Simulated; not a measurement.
Spin states of Al(OiPr)3, started from a rough parent molecule geometry. Each multiplicity (1, 3) was relaxed separately from this start (or a copy with other small noise):

```xyz
34

Al    -0.0468     0.1528     0.0865
O     -1.1073     1.1118     0.9816
C     -2.0624     1.1552     1.9973
C     -2.2236    -0.1081     2.7414
C     -3.3731     1.7006     1.3757
H     -1.6872     1.9306     2.7539
H     -2.6183    -0.8581     2.0095
H     -2.9835    -0.0313     3.5677
H     -1.2537    -0.4621     3.0930
H     -3.2182     2.6478     0.8537
H     -3.7291     0.9820     0.6597
H     -4.1007     1.8068     2.1691
O      0.6303     0.8359    -1.2485
C      0.7751     1.8456    -2.1962
C      0.1344     1.4182    -3.5099
C      2.2478     2.1618    -2.3575
H      0.2497     2.7513    -1.8248
H      0.6562     0.5355    -3.8854
H      0.2351     2.1740    -4.2505
H     -0.9001     1.1463    -3.3239
H      2.6919     2.4797    -1.4232
H      2.7953     1.1989    -2.7268
H      2.3695     2.9129    -3.1107
O      0.1875    -1.3871     0.5371
C      0.9785    -2.6164     0.4456
C      1.1746    -3.1645     1.8230
C      2.3094    -2.3815    -0.3006
H      0.3470    -3.2930    -0.1852
H      1.7165    -2.4181     2.4661
H      1.7360    -4.1102     1.8035
H      0.1962    -3.3087     2.3327
H      2.1181    -1.9570    -1.2725
H      2.8794    -1.5805     0.3121
H      2.8756    -3.2712    -0.3934
```

Charge 0. Energies are electronic, without zero-point terms. Runs at multiplicity 5 are not shown (unconverged, doubtful or too high), so this orders the listed states alone. The multiplicity alone is fixed; the spatial state is the one that the search reached.

### Question
What spin state does PBE0/def2-SVP (unrestricted) prefer here?

### Answer
Singlet < triplet. The singlet lies lowest; the triplet follows 86.8 kcal/mol above it.

```csv
state,ΔE (kcal/mol),<S²>,point group,bonding,Hessian
singlet,0.0,0.00,C1,"same bonds, trigonal planar",very flat minimum (lowest mode 10 cm⁻¹; its symmetry is not resolved)
triplet,86.8,2.01,C1,"same bonds, pyramidal, angles summing to 293°",very flat minimum (lowest mode 14 cm⁻¹; its symmetry is not resolved)
```

- singlet: distances Al1–O2 1.691 Å, Al1–O13 1.693 Å, Al1–O24 1.693 Å; angles at Al1 119, 120, 120°.
- triplet: distances Al1–O2 1.852 Å, Al1–O13 1.824 Å, Al1–O24 1.727 Å; angles at Al1 78, 106, 110°.
